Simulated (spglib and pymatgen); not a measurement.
```yaml
crystal:
  lattice:
    - [6.01321, 0.00000, 0.00000]
    - [-3.00661, 5.20759, 0.00000]
    - [0.00000, 0.00000, 9.06319]
  atoms:
    - { symbol: Ca, position: [0.66667, 0.33333, 0.94074] }
    - { symbol: Ca, position: [0.33333, 0.66667, 0.05926] }
    - { symbol: Ca, position: [0.33333, 0.66667, 0.44074] }
    - { symbol: Ca, position: [0.66667, 0.33333, 0.55926] }
    - { symbol: Mg, position: [0.00000, 0.00000, 0.00000] }
    - { symbol: Mg, position: [0.00000, 0.00000, 0.50000] }
    - { symbol: Ag, position: [0.16895, 0.33790, 0.75000] }
    - { symbol: Ag, position: [0.83105, 0.66210, 0.25000] }
    - { symbol: Ag, position: [0.83105, 0.16895, 0.25000] }
    - { symbol: Ag, position: [0.16895, 0.83105, 0.75000] }
    - { symbol: Ag, position: [0.66210, 0.83105, 0.75000] }
    - { symbol: Ag, position: [0.33790, 0.16895, 0.25000] }
```

### Question
Give the reciprocal lattice vectors (with 2π) and the volume of the Brillouin zone.

### Answer
rows in 1/Å:
```
1.0449  0.6033  0.0000
0.0000  1.2065  0.0000
0.0000  0.0000  0.6933
```

Zone volume 0.8740 Å⁻³.

### Question
How many irreducible k-points remain of a Γ-centred 7×7×4 mesh, with time reversal?

### Answer
24 of 196.

The structure is the DFT-relaxed one (GGA, GGA+U or r2SCAN) of Materials Project entry mp-1227417. By spglib and pymatgen, symprec 0.01 Å.
